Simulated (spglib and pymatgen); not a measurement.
**LuAlFe structure problem**

Input:

```cif
data_Al4Fe4Lu4
_chemical_formula_sum 'Lu4 Al4 Fe4'
_space_group_name_H-M_alt 'P 1'
_space_group_IT_number 1
_cell_length_a 8.46068
_cell_length_b 5.31454
_cell_length_c 5.31454
_cell_angle_alpha 59.825
_cell_angle_beta 90.000
_cell_angle_gamma 90.000
loop_
_space_group_symop_operation_xyz
  'x, y, z'
loop_
_atom_site_label
_atom_site_type_symbol
_atom_site_fract_x
_atom_site_fract_y
_atom_site_fract_z
_atom_site_occupancy
Lu1 Lu 0.81571 0.66696 0.66696 1
Lu2 Lu 0.18429 0.66696 0.66696 1
Lu3 Lu 0.69995 0.33703 0.33703 1
Lu4 Lu 0.30005 0.33703 0.33703 1
Al1 Al 0.00000 0.16526 0.16526 1
Al2 Al 0.50000 0.83662 0.32702 1
Al3 Al 0.50000 0.32702 0.83662 1
Al4 Al 0.50000 0.83515 0.83515 1
Fe1 Fe 0.76096 0.99337 0.99337 1
Fe2 Fe 0.23904 0.99337 0.99337 1
Fe3 Fe 0.00000 0.16961 0.67171 1
Fe4 Fe 0.00000 0.67171 0.16961 1
```

Find the space group, the conventional cell and the occupied Wyckoff positions.

Orthorhombic, point group mm2, Pearson symbol oS24; the primitive cell holds 12 atoms. Sites, in one of the equivalent choices of origin:

Space group Amm2 (No. 38); a = 8.461 Å, b = 5.300 Å, c = 9.213 Å, α = β = γ = 90.00°

```json
[
 {"atom": "Lu", "site": "4c", "symmetry": ".m.", "x": "0.1843", "y": "0.0000", "z": "0.6670"},
 {"atom": "Lu", "site": "4c", "symmetry": ".m.", "x": "0.3000", "y": "0.0000", "z": "0.3370"},
 {"atom": "Al", "site": "2a", "symmetry": "mm2", "x": "0.0000", "y": "0.0000", "z": "0.1653"},
 {"atom": "Al", "site": "4e", "symmetry": "m..", "x": "0.5000", "y": "0.2452", "z": "0.0818"},
 {"atom": "Al", "site": "2b", "symmetry": "mm2", "x": "0.5000", "y": "0.5000", "z": "0.3351"},
 {"atom": "Fe", "site": "4c", "symmetry": ".m.", "x": "0.2390", "y": "0.0000", "z": "0.9934"},
 {"atom": "Fe", "site": "4d", "symmetry": "m..", "x": "0.0000", "y": "0.2510", "z": "0.4207"}
]
```

Structure: Materials Project mp-1222387, relaxed with DFT. (spglib and pymatgen; tolerance 0.01 Å.)
